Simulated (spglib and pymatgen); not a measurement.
Film: CeZnIn, P6₃/mmc (No. 194), a = b = 4.7673 Å, c = 7.3659 Å, α = β = 90.00°, γ = 120.00°.

Substrate: ZnO, P6₃mc (No. 186), a = b = 3.2373 Å, c = 5.2221 Å, α = β = 90.00°, γ = 120.00°; face (100).

Find a small coincidence cell for low-index faces of CeZnIn on ZnO (100), and its misfit.

Several could match; the one computed here: lattice matching after Zur and McGill, cells up to 250 Å², about 3 % in length and 1 % in angle, strain as put on the film; geometry alone, chemistry at the interface ignored.

| film face | film meshes | substrate meshes | area (Å²) | side 1 (Å) | side 2 (Å) | angle (°) | strain 1 (%) | strain 2 (%) |
|---|---|---|---|---|---|---|---|---|
| (001) | 12 | 14 | 236.7 | 13.96 | 16.95 | 89.5 | -2.4 | +2.6 |
| (100) | none | – | – | – | – | – | – | – |
| (110) | none | – | – | – | – | – | – | – |
| (101) | 6 | 14 | 236.7 | 13.96 | 16.95 | 89.5 | -2.4 | +0.4 |

ZnO: Structure: Materials Project mp-2133, relaxed with DFT.

Structure: Materials Project mp-1006399, relaxed with DFT. Analysis: spglib and pymatgen, 0.01 Å.
